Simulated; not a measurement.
C2HO2, quartet, at a GFN2-xTB geometry of the parent state (a state made from the parent by changing its charge; the spin is typed, not shown lowest); BLYP/6-311G**.

Here is a job for the program.
Input for the program:
```yaml
crystal:
  periodic: [false, false, false]
  atoms:
    - {symbol: C, position_ang: [0.31713830, 0.54782505, -0.19540831]}
    - {symbol: C, position_ang: [-0.03599745, -0.70869134, 0.06198081]}
    - {symbol: O, position_ang: [0.81236598, 1.62949696, 0.08359265]}
    - {symbol: O, position_ang: [-1.13968581, -1.34581562, 0.02327185]}
    - {symbol: H, position_ang: [0.93171368, -1.30425298, -0.05435090]}
basis:
  gaussian:
    orbitals: 6-311G__.json
hamiltonian:
  xc: blyp
magnetization: {spin_polarized: true, initial_magnetization: 3}
```
The basis file holds 6-311G** in the JSON format of the Basis Set Exchange.

What the program printed (banner, timings and long lists left out):

```
Functional definition: BLYP
658 factors; their error is unknown
mean field evaluation 1: about -6174.1438 eV, gradient 3.4e1 eV
mean field evaluation 2: about -6124.2965 eV, gradient 9.8e1 eV
mean field evaluation 4: about -6178.7542 eV, gradient 4.4e0 eV
mean field evaluation 8: about -6178.8569 eV, gradient 3.9e-1 eV
mean field evaluation 16: about -6178.8186 eV, gradient 5.0e-4 eV
mean field -6178.81862779 eV, -227.0673964174 hartree, gradient 4.7e-5 eV, S^2 3.756112; 3 other end points of the search recorded, 0 dependent functions left out
reference -6178.81883809 eV, -227.0674041459 hartree; 16, 13 occupied and 62, 65 virtual orbitals, 658 factors
Total energy: -6178.81883809 eV, -227.0674041459 hartree
```
